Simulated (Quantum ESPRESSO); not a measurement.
Field gradients of Ba2CaSeO6 from the PAW reconstruction of the field gradient on a scalar-relativistic PBE ground state (a modified build of Quantum ESPRESSO, JTH datasets), 22.5 Ha, k-mesh 5×5×5 through Γ:

```
Ba2CaO6Se
1.0
    0.00000     4.15623     4.15623
    4.15623     0.00000     4.15623
    4.15623     4.15623     0.00000
Ba Ca Se O
2 1 1 6
Direct
  0.25000   0.25000   0.25000
  0.75000   0.75000   0.75000
  0.00000   0.00000   0.00000
  0.50000   0.50000   0.50000
  0.72225   0.27775   0.27775
  0.27775   0.72225   0.72225
  0.27775   0.72225   0.27775
  0.72225   0.27775   0.72225
  0.27775   0.27775   0.72225
  0.72225   0.72225   0.27775
```
The cell comes from the Materials Project (a computed structure). It is Ba2CaSeO6 in Fm-3m; whether this form has been observed was not checked. Stability against distortions was not tested. Forces on the atoms reach 0.22 eV/Å at this level.

Vzz is the sum of three terms, each taken along its main axis: the smooth valence density, the ions (nucleus and frozen core) with the augmentation charges of all other spheres, and the all-electron minus smooth density in the atom's own sphere. The split hangs on the datasets.  Cores are frozen. Against all-electron runs on small test molecules, this scheme's |Vzz| missed by −2 to +6 % on O.

```
site                         smooth valence density  ions and other spheres  own sphere  Vzz (a.u.)
---------------------------  ----------------------  ----------------------  ----------  ----------
O (atoms 5, 6, 7, 8, 9, 10)                  -0.013                   0.392  (withheld)  (withheld)
```

What belongs in the gaps?


- O (atoms 5, 6, 7, 8, 9, 10), own sphere: 1.158
- O (atoms 5, 6, 7, 8, 9, 10), Vzz (a.u.): 1.537
